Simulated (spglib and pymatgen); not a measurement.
```cif
data_Cr2F12Li2Sr2
_chemical_formula_sum 'Li2 Sr2 Cr2 F12'
_space_group_name_H-M_alt 'P-31c'
_space_group_IT_number 163
_space_group_name_Hall '-P 3 2c'
_cell_length_a 5.28723
_cell_length_b 5.28723
_cell_length_c 10.51522
_cell_angle_alpha 90.000
_cell_angle_beta 90.000
_cell_angle_gamma 120.000
loop_
_atom_site_label
_atom_site_type_symbol
_atom_site_symmetry_multiplicity
_atom_site_Wyckoff_symbol
_atom_site_fract_x
_atom_site_fract_y
_atom_site_fract_z
_atom_site_occupancy
Li1 Li 2 d 0.66667 0.33333 0.25000 1
Sr1 Sr 2 b 0.00000 0.00000 0.00000 1
Cr1 Cr 2 c 0.33333 0.66667 0.25000 1
F1 F 12 i 0.01806 0.37374 0.35463 1
```

### Question
Which lines does a powder of this crystal give with Cu Kα1 radiation (λ = 1.54056 Å)?

### Answer
Simulated powder pattern, Cu Kα1, λ = 1.54056 Å (kinematic, ideal powder, no thermal factors, no anomalous dispersion; the 30 strongest lines at most, above 1 %, up to 2θ = 90°):

```csv
2θ (°),I/Imax (%),hkl
19.37,13,(1 0 -1 0)
21.15,27,(1 0 -1 1)
25.78,100,(1 0 -1 2)
32.13,6.0,(1 0 -1 3)
33.88,14,(1 1 -2 0)
38.07,26,(1 1 -2 2)+(2 -1 -1 2)
39.32,8.3,(2 0 -2 0)
39.49,11,(1 0 -1 4)
40.28,2.4,(2 0 -2 1)
43.06,21,(2 0 -2 2)
47.39,2.5,(2 0 -2 3)
48.82,45,(2 -1 -1 4)+(1 1 -2 4)
52.86,3.6,(2 1 -3 0)
53.62,2.2,(3 -1 -2 1)+(2 1 -3 1)
55.88,22,(3 -1 -2 2)+(2 1 -3 2)
56.15,9.0,(1 0 -1 6)
59.52,2.5,(3 -1 -2 3)+(2 1 -3 3)
60.62,16,(3 0 -3 0)
64.40,3.6,(2 1 -3 4)+(3 -1 -2 4)
67.22,7.5,(2 0 -2 6)
71.29,2.0,(2 2 -4 0)
71.40,2.0,(3 0 -3 4)
71.75,2.2,(0008)
73.87,1.9,(4 -2 -2 2)+(2 2 -4 2)
77.22,9.0,(3 1 -4 2)+(4 -1 -3 2)
77.44,8.1,(2 1 -3 6)+(3 -1 -2 6)
81.43,7.8,(2 2 -4 4)+(4 -2 -2 4)
81.76,4.6,(1 1 -2 8)+(2 -1 -1 8)
84.69,3.2,(4 -1 -3 4)+(3 1 -4 4)
87.05,3.3,(4 0 -4 2)
```

Structure: Materials Project mp-1208634, relaxed with DFT. Analysis: spglib and pymatgen, 0.01 Å.
